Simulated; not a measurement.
**Habitual settings against a tight run: SrIn2 (P1, 6 atoms in the cell)**

Self-consistent single point.

```xyz
6
Lattice="5.0445 0.0000 0.0000 -2.5222 4.3686 0.0000 0.0000 0.0000 8.1153" Properties=species:S:1:pos:R:3 pbc="T T T"
Sr    -0.0002     0.0343     6.0854
Sr    -0.0254    -0.0034     2.0424
In     0.0167     2.9170     7.7218
In     2.5459     1.4151     0.3841
In     2.5203     1.4586     3.6720
In    -0.0128     2.9157     4.4401
```

Method: PBEsol, harder PAW files (source: dft) made with PBE (plane waves).

Base settings: basis.ecutwfc = 52.2 Ry; kpoints.mp_grid.grid = 5 5 3; hamiltonian.xc = pbesol; hamiltonian.pseudopotentials = {kind: paw, source: dft}; scf.occupations.method = fermi_dirac; scf.occupations.width = 0.0073 Ry.

Tight run (finer mesh or higher cutoff; not a proven limit): basis.ecutwfc: 52.2 Ry → 73.1 Ry; kpoints.mp_grid.grid: 5 5 3 → 7 7 5; scf.convergence.dr2_threshold: default (1e-07 eV) → 1e-09 eV. It gave Fermi level (on the code's own zero) 10.25 eV; pressure -1.31 GPa; largest force (vector length) 0.251 eV/Å.

Quick runs, as changes from the base:
- A: the base itself
- B: basis.ecutwfc: 52.2 Ry → 41.9 Ry; kpoints.mp_grid.grid: 5 5 3 → 6 6 6; kpoints.mp_grid.shift: default → 0.5 0.5 0.5
- C: basis.ecutwfc: 52.2 Ry → 31.2 Ry; kpoints.mp_grid.grid: 5 5 3 → 1 1 1; kpoints.mp_grid.shift: default → 0.5 0.5 0.5
- D: basis.ecutwfc: 52.2 Ry → 41.9 Ry; kpoints.mp_grid.grid: 5 5 3 → 2 2 2; scf.occupations.method: fermi_dirac → gaussian; scf.occupations.width: 0.0073 Ry → 0.02 Ry
- E: basis.ecutwfc: 52.2 Ry → 26.1 Ry; kpoints.mp_grid.grid: 5 5 3 → 2 2 2; hamiltonian.xc: pbesol → lda [LDA (PW92)]

Energies are extrapolated to zero smearing width, which holds to low order in the width alone.

Dashes: time of C, D, E, under 30 s; energy of E, another energy zero.

† marks runs with another functional, U, potentials or spin treatment: their distance from the tight run is not a convergence error alone.

The count of work is k-points × plane waves × bands × iterations; it is no time. Core times come from one kind of shared machine and are given to one figure; runs under 30 s give none.

Pressures in the table are the program's without its Pulay estimate, at a fixed set of plane waves; the tight run's value above holds the estimate.

The starting cell comes from a database of computed structures (which also holds hypothetical and non-ambient phases and stackings), without a prior relaxation at this level. Its atoms were displaced at random from the sites of space group no. 194.

| run | energy less tight (meV/atom) | pressure less tight (GPa) | largest miss in a force vector (eV/Å) | count of work / tight | core time / tight (rough) |
|---|---|---|---|---|---|
| A | 7.8 | -0.04 | 0.018 | 0.15 | 0.2 |
| B | 14.7 | -1.02 | 0.022 | 0.31 | 0.4 |
| C | 951.8 | -37.33 | 1.286 | 0.0019 | – |
| D | 251.3 | -0.80 | 0.085 | 0.023 | – |
| E† | – | -142.19 | 0.160 | 0.013 | – |

Among the runs at the tight run's level, the energy misses run from 7.8 to 951.8 meV/atom.

Left out of this page: 1 run of the series outside the window shown, repeating another row's setting, or not comparable.

Keys are those of the program.
